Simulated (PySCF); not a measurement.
BHN, SMILES N=[B] (connectivity only; charge and spin as stated), charge +1, multiplicity 1. Heavy atoms are numbered as in [B:1]=[NH:2]. Hydrogens are named by the atom that carries them.

Geometry optimised at ωB97X-D3(BJ)/def2-TZVPD. The spin state was assumed, not searched. The isomer is the one that the SMILES or the coordinates give; other isomers of the formula were not compared.

Level of theory: ωB97X/def2-TZVPD (PySCF).

Mulliken values depend strongly on the basis, most of all with diffuse functions as here. ESP charges are fitted to the potential on shells at 1.4 to 2.0 van der Waals radii. Atomic charges (e), one atom of each kind:

```csv
atom,ESP fit,meta-Löwdin,IAO,Mulliken
B1,1.52,0.81,0.92,0.28
N2 (NH),-1.25,-0.17,-0.32,0.32
H on N2,0.73,0.36,0.40,0.40
```
